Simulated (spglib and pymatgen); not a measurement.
**YbFe2 in Fd-3m**

Space group Fd-3m, origin choice 1 (No. 227); a = 7.1296 Å, b = 7.1296 Å, c = 7.1296 Å, α = 90.00°, β = 90.00°, γ = 90.00°

| atom | site | symmetry | x | y | z |
|---|---|---|---|---|---|
| Yb | 8b | -43m | 0.5000 | 0.5000 | 0.5000 |
| Fe | 16c | .-3m | 0.1250 | 0.1250 | 0.1250 |

Problem. List all atoms of the conventional cell.

Solution. 24 atoms, in fractional coordinates:

```csv
atom,x,y,z
Yb,0.0000,0.0000,0.5000
Yb,0.0000,0.5000,0.0000
Yb,0.2500,0.2500,0.7500
Yb,0.2500,0.7500,0.2500
Yb,0.5000,0.0000,0.0000
Yb,0.5000,0.5000,0.5000
Yb,0.7500,0.2500,0.2500
Yb,0.7500,0.7500,0.7500
Fe,0.1250,0.1250,0.1250
Fe,0.1250,0.3750,0.3750
Fe,0.1250,0.6250,0.6250
Fe,0.1250,0.8750,0.8750
Fe,0.3750,0.1250,0.3750
Fe,0.3750,0.3750,0.1250
Fe,0.3750,0.6250,0.8750
Fe,0.3750,0.8750,0.6250
Fe,0.6250,0.1250,0.6250
Fe,0.6250,0.3750,0.8750
Fe,0.6250,0.6250,0.1250
Fe,0.6250,0.8750,0.3750
Fe,0.8750,0.1250,0.8750
Fe,0.8750,0.3750,0.6250
Fe,0.8750,0.6250,0.3750
Fe,0.8750,0.8750,0.1250
```

Structure: Materials Project mp-1665, relaxed with DFT. (spglib and pymatgen; tolerance 0.01 Å.)
